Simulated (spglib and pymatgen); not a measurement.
BaHo2CuO5 structure problem

An unreduced description of a crystal follows.

```
BaHo2CuO5
1.0
  -12.21924     5.68850     0.00000
    0.00000     5.68850    -7.20475
   12.21924    -5.68850    -7.20475
Ba Cu Ho O
4 4 8 20
Direct
  0.85449   0.78889   0.81723
  0.10915   0.48045   0.26345
  0.49227   0.28889   0.95501
  0.47137   0.98045   0.12567
  0.77084   0.22403   0.66872
  0.83536   0.72403   0.23324
  0.12828   0.54531   0.84744
  0.19280   0.04531   0.41196
  0.68710   0.45857   0.31952
  0.98270   0.31077   0.96732
  0.98094   0.95857   0.11336
  0.27128   0.17168   0.61681
  0.54432   0.67168   0.38985
  0.41932   0.59766   0.69083
  0.27654   0.81077   0.76116
  0.69236   0.09766   0.46387
  0.79753   0.40346   0.12796
  0.95196   0.07168   0.94242
  0.37893   0.36588   0.66554
  0.01754   0.78449   0.47588
  0.01168   0.19766   0.13826
  0.94610   0.48485   0.60480
  0.34682   0.28449   0.30516
  0.67972   0.20780   0.30630
  0.77378   0.57168   0.26424
  0.07847   0.40970   0.90890
  0.46210   0.56154   0.45256
  0.58471   0.90346   0.41514
  0.61682   0.98485   0.77552
  0.29129   0.90970   0.62172
  0.28392   0.06154   0.77438
  0.18986   0.69766   0.81644
  0.88517   0.85964   0.17178
  0.67235   0.35964   0.45896
  0.50154   0.70780   0.62812
  0.16611   0.86588   0.95272
```

Task: Find the space group, the conventional cell and the occupied Wyckoff positions.

Result: Orthorhombic, point group mmm, Pearson symbol oP36; the primitive cell holds 36 atoms. Sites, in one of the equivalent choices of origin:

Space group Pnma (No. 62); a = 12.2192 Å, b = 5.6885 Å, c = 7.2047 Å, α = 90.00°, β = 90.00°, γ = 90.00°

```tsv
atom	site	symmetry	x	y	z
Ba	4c	.m.	0.0958	0.7500	0.0689
Ho	4c	.m.	0.0739	0.2500	0.3969
Ho	4c	.m.	0.2870	0.2500	0.1135
Cu	4c	.m.	0.1606	0.2500	0.7823
O	4c	.m.	0.1002	0.2500	0.0854
O	8d	1	0.2281	0.5031	0.3564
O	8d	1	0.0681	0.0051	0.6609
```

The structure is the DFT-relaxed one (GGA, GGA+U or r2SCAN) of Materials Project entry mp-17878. Analysis: spglib and pymatgen, 0.01 Å.
